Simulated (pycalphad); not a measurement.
**Effect of Al content in Zn-Al**

Computed with pycalphad from the COST 507 light-alloy database (1999), at 1 atm. The data set is of 1999 and partly superseded. Amounts are mole fractions of atoms.

```tsv
alloy	liquidus (°C)	first solid	solidus (°C)	phases at 197 °C
Zn-0.8Al (at.%)	417	HCP_ZN	410	HCP_ZN 1.00, FCC_A1 under 0.01
Zn-1.2Al (at.%)	…	HCP_ZN	…	HCP_ZN 0.99, FCC_A1 0.01
Zn-1.6Al (at.%)	414	HCP_ZN	400	HCP_ZN 0.99, FCC_A1 0.01
Zn-2.4Al (at.%)	411	HCP_ZN	390	HCP_ZN 0.98, FCC_A1 0.02
Zn-4.8Al (at.%)	402	HCP_ZN	381	HCP_ZN 0.96, FCC_A1 0.04
```

**Question.** Some entries are withheld; supply them.

**Answer.** 
- Zn-1.2Al (at.%), liquidus (°C): 415
- Zn-1.2Al (at.%), solidus (°C): 405

FCC_A1 is fcc; HCP_ZN is hcp (Zn).
